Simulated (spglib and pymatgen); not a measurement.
Space group C2/m (No. 12); a = 6.729 Å, b = 13.853 Å, c = 6.717 Å, α = 90.00°, β = 103.29°, γ = 90.00°

```json
[
 {"atom": "Dy", "site": "8j", "symmetry": "1", "x": "0.2397", "y": "0.3387", "z": "0.2445"},
 {"atom": "Te", "site": "4i", "symmetry": "m", "x": "0.3679", "y": "0.0000", "z": "0.1334"},
 {"atom": "Te", "site": "2c", "symmetry": "2/m", "x": "0.5000", "y": "0.5000", "z": "0.5000"},
 {"atom": "S", "site": "4g", "symmetry": "2", "x": "0.0000", "y": "0.2122", "z": "0.0000"},
 {"atom": "S", "site": "4h", "symmetry": "2", "x": "0.5000", "y": "0.2180", "z": "0.5000"}
]
```

Problem. Describe the stacking of atomic layers parallel to (110) and the surface mesh of an ideal cut.

Solution. Surface mesh 6.717 Å × 7.701 Å, angle 95.8°, area 51.46 Å². The stacking repeats (up to a lateral shift) every 5.920 Å. Layers (atoms within 0.1 Å grouped), per mesh:

```
layer  height (Å)  atoms  gap to next (Å)
-----  ----------  -----  ---------------
1            0.00     Dy             0.32
2            0.32     Te             0.51
3            0.83      S             0.41
4            1.24      S             0.67
5            1.91     Dy             0.59
6            2.50     Te             0.59
7            3.08     Dy             0.67
8            3.75      S             0.41
9            4.17      S             0.51
10           4.67     Te             0.32
11           4.99     Dy             0.93
```

The structure is the DFT-relaxed one (GGA, GGA+U or r2SCAN) of Materials Project entry mp-1095296. Worked out with spglib and pymatgen to 0.01 Å.
